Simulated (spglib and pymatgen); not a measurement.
## Sr5(InBi3)2 in Pbam

```cif
data_Bi12In4Sr10
_chemical_formula_sum 'Sr10 In4 Bi12'
_space_group_name_H-M_alt 'Pbam'
_space_group_IT_number 55
_space_group_name_Hall '-P 2 2ab'
_cell_length_a 7.92188
_cell_length_b 24.94673
_cell_length_c 4.78177
_cell_angle_alpha 90.000
_cell_angle_beta 90.000
_cell_angle_gamma 90.000
loop_
_atom_site_label
_atom_site_type_symbol
_atom_site_symmetry_multiplicity
_atom_site_Wyckoff_symbol
_atom_site_fract_x
_atom_site_fract_y
_atom_site_fract_z
_atom_site_occupancy
Sr1 Sr 2 b 0.50000 0.50000 0.50000 1
Sr2 Sr 4 h 0.27428 0.25458 0.50000 1
Sr3 Sr 4 h 0.46421 0.08903 0.50000 1
In1 In 4 g 0.32125 0.37960 0.00000 1
Bi1 Bi 4 h 0.03940 0.13554 0.50000 1
Bi2 Bi 4 g 0.19503 0.49712 0.00000 1
Bi3 Bi 4 g 0.01456 0.31156 0.00000 1
```

Question: Decompose the zone-centre vibrations into irreducible representations and say which are IR or Raman active.

Answer: Point group mmm, 26 atoms in the primitive cell, 78 modes. Γ = 12Ag + 12B1g + 6B2g + 6B3g + 7Au + 7B1u + 14B2u + 14B3u. Acoustic: B1u + B2u + B3u. IR active: 6B1u + 13B2u + 13B3u. Raman active: 12Ag + 12B1g + 6B2g + 6B3g. Silent: 7Au. (Labels as in phonopy's character tables, standard setting.)

Structure: Materials Project mp-640825, relaxed with DFT. By spglib and pymatgen, symprec 0.01 Å.
